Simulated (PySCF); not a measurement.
Gas-phase reaction: 2 SiF3 + SiH3 → 3 SiHF2

Computed with PySCF and rigid-rotor harmonic-oscillator thermochemistry at 1 bar. † marks an energy on the PBE0/def2-TZVP geometry and frequencies; other levels use their own. MP2 freezes the core. 6-31G* has spherical d functions here. Open shells (unrestricted): SiF3 (multiplicity 2), SiH3 (multiplicity 2), SiHF2 (multiplicity 2). B3LYP is the form with VWN-RPA correlation. SiHF2: computed as isolated molecules; such fragments, hydroxides, amides, oligomers or adducts are transient or little studied in the gas. MP2 isn't extrapolated to the basis-set limit.

B3LYP/6-31G* gives ΔH°(298 K) = 32 kJ.

Q: What do MP2/def2-TZVPP†, PBE0/def2-SVP†, LDA/def2-TZVP† give?

A: MP2/def2-TZVPP†: 36 kJ; PBE0/def2-SVP†: 30 kJ; LDA/def2-TZVP†: 27 kJ. For scale, ΔH°(298 K) is 32 kJ at this level, 27 kJ at ωB97M-V/def2-TZVP†, and runs from -88 to 43 kJ over the 20 levels computed († marks an energy on the PBE0/def2-TZVP geometry).
